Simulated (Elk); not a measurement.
Elk run on SrTe (Fm-3m, 2 atoms in the cell): self-consistent single point.

Level of theory: LDA (PW92), all-electron FP-LAPW, Elk's shipped species files, APW+lo basis with extra local orbitals in Elk.

```
CELL_PARAMETERS angstrom
      0.00000     3.39443     3.39443
      3.39443     0.00000     3.39443
      3.39443     3.39443     0.00000
ATOMIC_POSITIONS crystal
  Sr 0.00000 0.00000 0.00000
  Te 0.50000 0.50000 0.50000
```

Reference input (self-consistent single point, DFT, PBE, all-electron FP-LAPW, Elk's shipped species files, APW+lo basis with extra local orbitals): xctype = 20; rgkmax = 8; stype = 0; swidth = 0.0001 Ha; ngridk = 9 9 9; gmaxvr = 14 1/bohr; nxlo = 2; lorbcnd = true; lmaxi = 3; maxscl = 100. This run's input differs from it in these lines:

```diff
@@ -2,5 +2,2 @@
   0
-
-xctype
-  20
```

Output (repeated stretches shortened):

```
│ Self-consistent loop started │
│ Loop number : 1 │
 total energy                :     -9976.88166091
│ Loop number : 2 │
 total energy                :     -9976.77843385
RMS change in Kohn-Sham potential (target) :   0.6951338086E-01 (  0.1000000000E-05)
Absolute change in total energy (target)   :   0.1032270543     (  0.1000000000E-03)
│ Loop number : 3 │
 total energy                :     -9976.16341747
RMS change in Kohn-Sham potential (target) :   0.6484159551E-01 (  0.1000000000E-05)
Absolute change in total energy (target)   :   0.6408231468     (  0.1000000000E-03)
│ Loop number : 4 │
   [... lines left out ...]
Absolute change in total energy (target)   :   0.1040311037E-02 (  0.1000000000E-03)
│ Loop number : 13 │
 total energy                :     -9967.61009883
RMS change in Kohn-Sham potential (target) :   0.9984452223E-07 (  0.1000000000E-05)
Absolute change in total energy (target)   :   0.2338437098E-03 (  0.1000000000E-03)
│ Loop number : 14 │
 total energy                :     -9967.61010304
RMS change in Kohn-Sham potential (target) :   0.4598270365E-07 (  0.1000000000E-05)
Absolute change in total energy (target)   :   0.5425162817E-04 (  0.1000000000E-03)
Convergence targets achieved

│ Loop number : 15 │

Energies :
 Fermi                       :     0.123932632976
 total energy                :     -9967.61010162

Density of states at Fermi energy :   0.8131867330E-05
 (states/Hartree/unit cell)

Estimated indirect band gap :   0.6534539588E-01
 from k-point      1 to k-point     24
Estimated direct band gap   :   0.8725669456E-01
 at k-point      1

Charges :
 core                        :    64.00000000
 valence                     :    26.00000000
 interstitial                :    4.021817665
 muffin-tins (core leakage)
  species :    1 (Sr)
   atom    1                 :    35.91691812     (  0.2860281436E-04)
  species :    2 (Te)
   atom    1                 :    50.06126422     (  0.4119756625E-03)
 total in muffin-tins        :    85.97818233
 total calculated charge     :    90.00038171
 total charge                :    90.00000000
 error                       :   0.3817084321E-03

│ Self-consistent loop stopped │
```

The run converged in 15 iterations. The count includes the last loop, which Elk runs after its targets are met. Against the reference run the gap on the mesh goes from 1.887 to 1.778 eV.

The starting cell comes from a database of computed structures (which also holds hypothetical and non-ambient phases and stackings), without a prior relaxation at this level. Its lattice was rescaled by a random factor within 2.5 % of one. Spin-orbit coupling is off. Values depend on the basis (sphere radii, cutoffs, local orbitals), which need not be converged.
